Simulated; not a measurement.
A model phase of NbP is cubic.

Simulated powder pattern, Ag Kα, λ = 0.560885 Å (kinematic, ideal powder, no thermal factors, no anomalous dispersion; the 18 strongest lines at most, above 1 %, up to 2θ = 30°):

```
2θ (°)  I/Imax (%)
------  ----------
10.99           50
12.70          100
17.99           75
21.13           26
22.08           27
25.55           13
27.89           11
28.63           37
```

Index the lines and give the lattice centring and cell parameters.

With 1/d² = (h² + k² + l²)/a², the values of sin²θ stand in the ratios 3 : 4 : 8 : 11 : 12 : 16 : 19 : 20. Centring F, a = 5.072 Å, b = 5.072 Å, c = 5.072 Å, α = 90.00°, β = 90.00°, γ = 90.00°. Lines: 10.99° (111), 12.70° (200), 17.99° (220), 21.13° (311), 22.08° (222), 25.55° (400), 27.89° (331), 28.63° (420). The structure behind the pattern has space group Fm-3m (No. 225); the lines alone need not fix it.

Cell and atoms are relaxed ones (PBE, not spin-polarised, no dispersion term). The cell is a decorated prototype, which may or may not be a known phase. (spglib and pymatgen; tolerance 0.01 Å.)
